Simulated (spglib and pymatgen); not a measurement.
This cell was written in a non-standard basis with a shifted origin.

```xyz
36
Lattice="2.5394 -15.1881 -8.5052 15.1991 0.0000 0.0000 7.5996 -7.5940 0.0000" Properties=species:S:1:pos:R:3 pbc="T T T"
Ge     6.6021   -11.8571    -5.7976
Ge    17.9549    -5.4052    -1.7169
Ge    22.9040   -20.5932    -7.5412
Ge     6.4351    -9.2964    -3.2886
Ge    19.0576   -11.8571    -3.4604
Ge    20.3274   -18.0325    -7.7130
Ge     5.3324    -2.8445    -1.5451
Ge    11.6251   -16.8904    -5.9695
S     13.9759   -11.6733    -6.3139
S     20.3057   -10.6223    -2.0613
S      7.6296    -8.0920    -1.9644
S     16.5251    -4.1173    -0.5372
S     12.8299   -15.5584    -4.6290
S     16.4989   -14.2036    -6.2170
S     19.1597    -6.7372    -0.3764
S      6.5952    -4.1173    -0.2157
S     16.7605    -6.6096    -3.0411
S     11.6839   -11.6733    -2.9442
S     10.2536    -5.5009    -2.2008
S      7.8066   -13.0949    -7.0573
S     20.4295   -13.2179    -4.6290
S     12.9536   -18.2163    -7.1968
S     17.7948   -10.5843    -4.7898
S     19.1229   -16.7947    -6.4534
S     10.4306   -15.6860    -7.2937
S     14.1364    -9.2007    -2.8047
S      7.8650   -10.5843    -4.4683
S      3.9606    -1.4836    -0.3764
Tl    16.3431   -16.8828    -7.6858
Tl    10.3718    -8.3380    -3.4162
Tl    16.9162    -9.2888    -1.5723
Tl    10.5864   -13.0068    -5.8249
Tl    14.0182    -6.3636    -1.5893
Tl    15.0734   -13.0068    -3.4332
Tl     4.0420   -13.9576    -7.6688
Tl     7.6884   -15.9320    -5.8419
```

Q: Find the space group, the conventional cell and the occupied Wyckoff positions.

A: Monoclinic, point group 2/m, Pearson symbol mS72; the primitive cell holds 36 atoms. Sites, in one of the equivalent choices of origin:

Space group C2/c (No. 15); a = 15.199 Å, b = 15.188 Å, c = 8.876 Å, α = γ = 90.00°, β = 106.62°

| atom | site | symmetry | x | y | z |
|---|---|---|---|---|---|
| Tl | 8f | 1 | 0.1379 | 0.0650 | 0.1074 |
| Tl | 8f | 1 | 0.1711 | 0.3724 | 0.3906 |
| Ge | 8f | 1 | 0.0673 | 0.2033 | 0.6126 |
| Ge | 8f | 1 | 0.3944 | 0.1281 | 0.0924 |
| S | 4e | 2 | 0.0000 | 0.5404 | 0.2500 |
| S | 4e | 2 | 0.0000 | 0.1137 | 0.7500 |
| S | 8f | 1 | 0.1218 | 0.1218 | 0.4645 |
| S | 8f | 1 | 0.2102 | 0.4512 | 0.0633 |
| S | 8f | 1 | 0.0423 | 0.2846 | 0.0519 |
| S | 8f | 1 | 0.3235 | 0.2129 | 0.2311 |

The structure is the DFT-relaxed one (GGA, GGA+U or r2SCAN) of Materials Project entry mp-12307. Worked out with spglib and pymatgen to 0.01 Å.
